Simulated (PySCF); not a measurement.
Gas-phase reaction: 2 CH3SiH3 + 3 C4H8 (trans-2-butene) ⇌ 2 H2CSiH2 + 4 C3H7 (n-propyl)

Method: PySCF energies plus ideal-gas RRHO corrections (1 bar). † marks an energy on the PBE0/def2-TZVP geometry and frequencies; other levels use their own. 6-31G* has spherical d functions here. Open shells (unrestricted): C3H7 (n-propyl) (multiplicity 2); the rest are closed-shell singlets. No R ln 2 is added for the mirror-image form of C3H7 (n-propyl). H2CSiH2: computed as isolated molecules; such fragments, hydroxides, amides, oligomers or adducts are transient or little studied in the gas. The harmonic model lacks anharmonicity and excited electronic states, which grow with temperature; levels with a mode under 35 cm⁻¹ are left out. Internal rotation in CH3SiH3, C4H8 (trans-2-butene), C3H7 (n-propyl) is treated as a harmonic vibration of one conformer, which makes the entropy rough.

```csv
level,"ΔE electronic, kJ","ΔH°(298 K), kJ","ΔS°(298 K), J/K","ΔG°(1200 K), kJ"
HF/6-31G*,720,692,242,390
HF/def2-TZVP†,717,694,256,376
M06-2X/def2-TZVP†,902,878,256,561
PBE0/def2-QZVP†,858,835,256,518
ωB97X-V/def2-TZVP†,907,883,256,566
```
ΔH° is lowest at HF/6-31G* and highest at ωB97X-V/def2-TZVP†. No reference value is set beside these.
